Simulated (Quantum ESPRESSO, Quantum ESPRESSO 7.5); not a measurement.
# BaHfO3(001), BaO on both faces: a series in the number of cells

Aim: how the results for BaHfO3(001), BaO on both faces change with the number of cells.

Program: Quantum ESPRESSO 7.5. Level of theory: plane-wave DFT, PBE, GBRV ultrasoft pseudopotentials. Results are calculated unless marked as measured.

### 1. The starting structure

The structure is cubic, space group Pm-3m (No. 221). Conventional cell: a = 4.200 Å, b = 4.200 Å, c = 4.200 Å, α = 90.00°, β = 90.00°, γ = 90.00°. Nearest to Ba lie 12 O at 2.97 Å. O has 2 Hf at 2.10 Å and 4 Ba at 2.97 Å nearest. Hf has 6 O at 2.10 Å nearest. Farther neighbours and most contacts between anions are not listed.

Set-up: Free-standing symmetric slabs with 16 Å of vacuum in the starting cell; all atoms relax without a field to tight forces. A sawtooth field of 0.1 V/Å with dipole correction is then applied with the ions held (f1) and with the ions free (r1). Fixed occupations. The slabs take the lattice constants of the bulk relaxed by the same program.

### 2. Relaxing cell and ions of the reference

The bulk crystal is relaxed in cell and atoms; the members are built on its lattice constants.

Input file ref.vc.in:

```
&control
  prefix = 'ref.vc'
  outdir = './out'
  pseudo_dir = './pseudo'
  nstep = 40
  forc_conv_thr = 0.0003
  calculation = 'vc-relax'
/
&system
  ibrav = 0
  nat = 5
  ntyp = 3
  ecutwfc = 50
  ecutrho = 250
  occupations = 'smearing'
  smearing = 'fd'
  degauss = 0.002
/
&electrons
  conv_thr = 1e-09
  mixing_beta = 0.4
  electron_maxstep = 120
/
&ions
/
&cell
  press_conv_thr = 0.3
/
ATOMIC_SPECIES
  Ba  137.3270  ba_pbe_v1.uspp.F.UPF
  O   15.9990  o_pbe_v1.2.uspp.F.UPF
  Hf  178.4900  hf_pbe_v1.uspp.F.UPF
CELL_PARAMETERS angstrom
  4.20000000000000 0.00000000000000 0.00000000000000
  0.00000000000000 4.20000000000000 0.00000000000000
  0.00000000000000 0.00000000000000 4.20000000000000
ATOMIC_POSITIONS crystal
  Ba  0.000000000000 0.000000000000 0.000000000000
  O   0.500000000000 0.500000000000 0.000000000000
  Hf  0.500000000000 0.500000000000 0.500000000000
  O   0.500000000000 0.000000000000 0.500000000000
  O   0.000000000000 0.500000000000 0.500000000000
K_POINTS automatic
  5 5 5 0 0 0
```

The run is started by

```bash
OMP_NUM_THREADS=1 mpirun -n 8 pw.x -nk 8 -in ref.vc.in > ref.vc.out
```

Output:

```text
Program PWSCF v.7.5 starts
[citation notice left out]

     Parallel version (MPI & OpenMP), running on       8 processor cores
     Number of MPI processes:                 8
     Threads/MPI process:                     1

     MPI processes distributed on     1 nodes
[...]
Current dimensions of program PWSCF are:
     Max number of different atomic species (ntypx) = 10
     Max number of k-points (npk) =  40000
     Max angular momentum in pseudopotentials (lmaxx) =  4
     Message from routine setup:
     using ibrav=0 with symmetry is DISCOURAGED, use correct ibrav instead

     K-points division:     npool     =       8
     Subspace diagonalization in iterative solution of the eigenvalue problem:
     a serial algorithm will be used

     G-vector sticks info
     --------------------
     sticks:   dense  smooth     PW     G-vecs:    dense   smooth      PW
     Sum        1245     997    293                33371    23847    3743

     Using Slab Decomposition

     bravais-lattice index     =            0
     lattice parameter (alat)  =       7.9368  a.u.
     unit-cell volume          =     499.9706 (a.u.)^3
     number of atoms/cell      =            5
     number of atomic types    =            3
     number of electrons       =        40.00
     number of Kohn-Sham states=           24
     kinetic-energy cutoff     =      50.0000  Ry
     charge density cutoff     =     250.0000  Ry
     scf convergence threshold =      1.0E-09
     mixing beta               =       0.4000
     number of iterations used =            8  plain     mixing
     energy convergence thresh.=      1.0E-04
     force convergence thresh. =      3.0E-04
     press convergence thresh. =      3.0E-01
     Exchange-correlation= SLA  PW   PBE  PBE
                           (   1   4   3   4   0   0   0)
     nstep                     =           40

     celldm(1)=   7.936850  celldm(2)=   0.000000  celldm(3)=   0.000000
     celldm(4)=   0.000000  celldm(5)=   0.000000  celldm(6)=   0.000000

     crystal axes: (cart. coord. in units of alat)
               a(1) = (   1.000000   0.000000   0.000000 )
               a(2) = (   0.000000   1.000000   0.000000 )
               a(3) = (   0.000000   0.000000   1.000000 )

     reciprocal axes: (cart. coord. in units 2 pi/alat)
               b(1) = (  1.000000  0.000000  0.000000 )
               b(2) = (  0.000000  1.000000  0.000000 )
               b(3) = (  0.000000  0.000000  1.000000 )

     PseudoPot. # 1 for Ba read from file:
     ./pseudo/ba_pbe_v1.uspp.F.UPF
     Pseudo is Ultrasoft + core correction, Zval = 10.0
     Generated by new atomic code, or converted to UPF format
     Using radial grid of  907 points,  7 beta functions with:
                l(1) =   0
                l(2) =   0
                l(3) =   1
                l(4) =   1
                l(5) =   2
                l(6) =   2
                l(7) =   3
     Q(r) pseudized with  6 coefficients,  rinner =    1.700   1.700   1.700
                                                       1.700   1.700   1.700
                                                       1.700

     PseudoPot. # 2 for O  read from file:
     ./pseudo/o_pbe_v1.2.uspp.F.UPF
     Pseudo is Ultrasoft + core correction, Zval =  6.0
     Generated by new atomic code, or converted to UPF format
     Using radial grid of  737 points,  5 beta functions with:
                l(1) =   0
                l(2) =   0
                l(3) =   1
                l(4) =   1
                l(5) =   2
     Q(r) pseudized with  8 coefficients,  rinner =    0.900   0.900   0.900
                                                       0.900   0.900

     PseudoPot. # 3 for Hf read from file:
     ./pseudo/hf_pbe_v1.uspp.F.UPF
     Pseudo is Ultrasoft + core correction, Zval = 12.0
     Generated by new atomic code, or converted to UPF format
     Using radial grid of  921 points,  8 beta functions with:
                l(1) =   0
                l(2) =   0
                l(3) =   0
                l(4) =   1
                l(5) =   1
                l(6) =   2
                l(7) =   2
                l(8) =   3
     Q(r) pseudized with  6 coefficients,  rinner =    1.200   1.200   1.200
                                                       1.200   1.200   1.200
                                                       1.200

     atomic species   valence    mass     pseudopotential
     Ba               10.00   137.32700     Ba( 1.00)
     O                 6.00    15.99900     O ( 1.00)
     Hf               12.00   178.49000     Hf( 1.00)

     48 Sym. Ops., with inversion, found

   Cartesian axes

     site n.     atom                  positions (alat units)
         1        Ba     tau(   1) = (   0.0000000   0.0000000   0.0000000  )
         2        O      tau(   2) = (   0.5000000   0.5000000   0.0000000  )
         3        Hf     tau(   3) = (   0.5000000   0.5000000   0.5000000  )
         4        O      tau(   4) = (   0.5000000   0.0000000   0.5000000  )
         5        O      tau(   5) = (   0.0000000   0.5000000   0.5000000  )

     number of k points=    10  Fermi-Dirac smearing, width (Ry)=  0.0020
                       cart. coord. in units 2pi/alat
        k(    1) = (   0.0000000   0.0000000   0.0000000), wk =   0.0160000
        k(    2) = (   0.0000000   0.0000000   0.2000000), wk =   0.0960000
        k(    3) = (   0.0000000   0.0000000   0.4000000), wk =   0.0960000
        k(    4) = (   0.0000000   0.2000000   0.2000000), wk =   0.1920000
        k(    5) = (   0.0000000   0.2000000   0.4000000), wk =   0.3840000
        k(    6) = (   0.0000000   0.4000000   0.4000000), wk =   0.1920000
        k(    7) = (   0.2000000   0.2000000   0.2000000), wk =   0.1280000
        k(    8) = (   0.2000000   0.2000000   0.4000000), wk =   0.3840000
        k(    9) = (   0.2000000   0.4000000   0.4000000), wk =   0.3840000
        k(   10) = (   0.4000000   0.4000000   0.4000000), wk =   0.1280000

     Dense  grid:    33371 G-vectors     FFT dimensions: (  40,  40,  40)

     Smooth grid:    23847 G-vectors     FFT dimensions: (  36,  36,  36)

     Estimated max dynamical RAM per process >      71.90 MB

     Estimated total dynamical RAM >     518.14 MB

     Check: negative core charge=   -0.000006

     Initial potential from superposition of free atoms

     starting charge      37.9850, renormalised to      40.0000

     negative rho (up, down):  2.055E-01 0.000E+00
     Starting wfcs are   38 randomized atomic wfcs

     total cpu time spent up to now is        1.4 secs

[...]
Q(r) pseudized with  6 coefficients,  rinner =    1.700   1.700   1.700
                                                       1.700   1.700   1.700
                                                       1.700

     PseudoPot. # 2 for O  read from file:
     ./pseudo/o_pbe_v1.2.uspp.F.UPF
     Pseudo is Ultrasoft + core correction, Zval =  6.0
     Generated by new atomic code, or converted to UPF format
     Using radial grid of  737 points,  5 beta functions with:
                l(1) =   0
                l(2) =   0
                l(3) =   1
                l(4) =   1
                l(5) =   2
     Q(r) pseudized with  8 coefficients,  rinner =    0.900   0.900   0.900
                                                       0.900   0.900

     PseudoPot. # 3 for Hf read from file:
     ./pseudo/hf_pbe_v1.uspp.F.UPF
     Pseudo is Ultrasoft + core correction, Zval = 12.0
     Generated by new atomic code, or converted to UPF format
     Using radial grid of  921 points,  8 beta functions with:
                l(1) =   0
                l(2) =   0
                l(3) =   0
                l(4) =   1
                l(5) =   1
                l(6) =   2
                l(7) =   2
                l(8) =   3
     Q(r) pseudized with  6 coefficients,  rinner =    1.200   1.200   1.200
                                                       1.200   1.200   1.200
                                                       1.200

     atomic species   valence    mass     pseudopotential
     Ba               10.00   137.32700     Ba( 1.00)
     O                 6.00    15.99900     O ( 1.00)
     Hf               12.00   178.49000     Hf( 1.00)

     48 Sym. Ops., with inversion, found

   Cartesian axes

     site n.     atom                  positions (alat units)
         1        Ba     tau(   1) = (   0.0000000   0.0000000   0.0000000  )
         2        O      tau(   2) = (   0.5004792   0.5004792   0.0000000  )
         3        Hf     tau(   3) = (   0.5004792   0.5004792   0.5004792  )
         4        O      tau(   4) = (   0.5004792   0.0000000   0.5004792  )
         5        O      tau(   5) = (   0.0000000   0.5004792   0.5004792  )

     number of k points=    10  Fermi-Dirac smearing, width (Ry)=  0.0020
                       cart. coord. in units 2pi/alat
        k(    1) = (   0.0000000   0.0000000   0.0000000), wk =   0.0160000
        k(    2) = (   0.0000000   0.0000000   0.1998085), wk =   0.0960000
        k(    3) = (   0.0000000   0.0000000   0.3996170), wk =   0.0960000
        k(    4) = (   0.0000000   0.1998085   0.1998085), wk =   0.1920000
        k(    5) = (   0.0000000   0.1998085   0.3996170), wk =   0.3840000
        k(    6) = (   0.0000000   0.3996170   0.3996170), wk =   0.1920000
        k(    7) = (   0.1998085   0.1998085   0.1998085), wk =   0.1280000
        k(    8) = (   0.1998085   0.1998085   0.3996170), wk =   0.3840000
        k(    9) = (   0.1998085   0.3996170   0.3996170), wk =   0.3840000
        k(   10) = (   0.3996170   0.3996170   0.3996170), wk =   0.1280000

     Dense  grid:    33371 G-vectors     FFT dimensions: (  40,  40,  40)

     Smooth grid:    23847 G-vectors     FFT dimensions: (  36,  36,  36)

     Estimated max dynamical RAM per process >      72.68 MB

     Estimated total dynamical RAM >     524.42 MB

     Check: negative core charge=   -0.000007

     Initial potential from superposition of free atoms

     starting charge      37.9850, renormalised to      40.0000

     negative rho (up, down):  2.057E-01 0.000E+00
     Starting wfcs are   38 randomized atomic wfcs

     total cpu time spent up to now is       10.6 secs

     per-process dynamical memory:    76.5 Mb

     Self-consistent Calculation

     iteration #  1     ecut=    50.00 Ry     beta= 0.40
     Davidson diagonalization with overlap
     ethr =  1.00E-06,  avg # of iterations = 16.7

     negative rho (up, down):  1.975E-01 0.000E+00

     total cpu time spent up to now is       11.2 secs

     total energy              =    -326.72669053 Ry
     estimated scf accuracy    <       1.17138376 Ry

[...]
iteration # 15     ecut=    50.00 Ry     beta= 0.40
[...]
negative rho (up, down):  1.959E-01 0.000E+00

[...]
End of self-consistent calculation

          k = 0.0000 0.0000 0.0000 (  2945 PWs)   bands (ev):

   -50.2607 -19.0063 -19.0063 -19.0063 -15.4240  -6.7736  -6.2484  -6.2484
    -0.5715  -0.5715  -0.5715   8.0997   8.0997   8.0997   8.8259   8.8259
     8.8259   9.5639   9.5639   9.5639  13.3931  13.3931  13.3931  14.5299

          k = 0.0000 0.0000 0.1998 (  2982 PWs)   bands (ev):

   -50.2606 -19.0475 -19.0050 -19.0050 -15.4015  -6.7602  -6.2403  -6.0751
    -0.5455  -0.5455  -0.5030   7.4290   8.0056   8.0056   8.5143   8.5143
     8.5780   8.7727   9.4257   9.4257  13.5329  14.2318  14.2318  15.0978

          k = 0.0000 0.0000 0.3996 (  2982 PWs)   bands (ev):

   -50.2604 -19.1127 -19.0028 -19.0028 -15.3651  -6.8406  -6.2271  -5.6480
    -0.5025  -0.5025  -0.3928   6.1444   7.7963   7.7963   8.0981   8.1510
     8.1510   8.2331   9.2752   9.2752  13.8036  15.7128  16.0814  16.2667

          k = 0.0000 0.1998 0.1998 (  3005 PWs)   bands (ev):

   -50.2605 -19.0469 -19.0442 -19.0037 -15.3834  -6.6758  -6.1176  -6.0646
    -0.6008  -0.5148  -0.4374   7.1794   7.5696   7.7792   7.9216   8.2427
     8.5271   8.8465   9.2261   9.2362  14.3149  14.3654  14.5547  15.7215

          k = 0.0000 0.1998 0.3996 (  2987 PWs)   bands (ev):

   -50.2603 -19.1098 -19.0424 -19.0015 -15.3542  -6.6750  -6.0989  -5.6902
    -0.5717  -0.4641  -0.4509   6.0986   7.0082   7.3992   7.7131   7.9120
     8.3864   8.7622   9.0395   9.1782  14.5476  15.6540  15.7142  16.7381

          k = 0.0000 0.3996 0.3996 (  3010 PWs)   bands (ev):

   -50.2601 -19.1056 -19.1046 -18.9995 -15.3363  -6.5057  -5.7620  -5.7515
    -0.6358  -0.5773  -0.3999   5.8555   6.3034   6.3359   7.5425   7.5597
     8.6836   8.7957   8.8584   9.6197  15.7317  15.7613  16.1931  16.6931

[...]
the Fermi energy is    11.1631 ev

!    total energy              =    -326.94035758 Ry
     estimated scf accuracy    <          5.2E-12 Ry
     smearing contrib. (-TS)   =       0.00000000 Ry
     internal energy E=F+TS    =    -326.94035758 Ry

     The total energy is F=E-TS. E is the sum of the following terms:
     one-electron contribution =     -54.71378986 Ry
     hartree contribution      =      50.86561491 Ry
     xc contribution           =    -125.70065899 Ry
     ewald contribution        =    -197.39152364 Ry

     convergence has been achieved in  15 iterations

     negative rho (up, down):  1.959E-01 0.000E+00

     Forces acting on atoms (cartesian axes, Ry/au):

     atom    1 type  1   force =     0.00000000    0.00000000    0.00000000
     atom    2 type  2   force =     0.00000000    0.00000000    0.00000000
     atom    3 type  3   force =     0.00000000    0.00000000    0.00000000
     atom    4 type  2   force =     0.00000000    0.00000000    0.00000000
     atom    5 type  2   force =     0.00000000    0.00000000    0.00000000

     Total force =     0.000000     Total SCF correction =     0.000000

     Computing stress (Cartesian axis) and pressure

     negative rho (up, down):  1.959E-01 0.000E+00
          total   stress  (Ry/bohr**3)                   (kbar)     P=        0.01
   0.00000010   0.00000000   0.00000000            0.01        0.00        0.00
   0.00000000   0.00000010   0.00000000            0.00        0.01        0.00
   0.00000000   0.00000000   0.00000010            0.00        0.00        0.01

[...]
=------------------------------------------------------------------------------=
   JOB DONE.
=------------------------------------------------------------------------------=
```

The job ended after 17 s (8 MPI ranks of Arm Neoverse V2, shared host; peak memory 0.82 GiB).

Little changed from the start: no atom moved by 0.005 Å and no cell edge by 0.1 %.

 The last row is no step: it is a fresh SCF in the final cell with a new plane-wave basis, -0 meV from the row before.

Numbers from this step:

```
free energy  : -4448.2502 eV
Fermi energy : 11.16 eV
```

[end of part 1 of 16]

[Logs are printed without paths, hosts, clocks, repeated set-up lines and the standing remarks that a program may print on its own settings, such as how far it seeks lower states.]

[Hosts, paths, dates, database ids (printed as entryN), source tags and the programs' standing remarks are cut or masked in the printed files.]

[Maps of the electrostatic potential energy from the unnamed code leave out the sawtooth potential of an applied field or a dipole correction, so their vacuum need not be flat; planar profiles and work functions include it.]
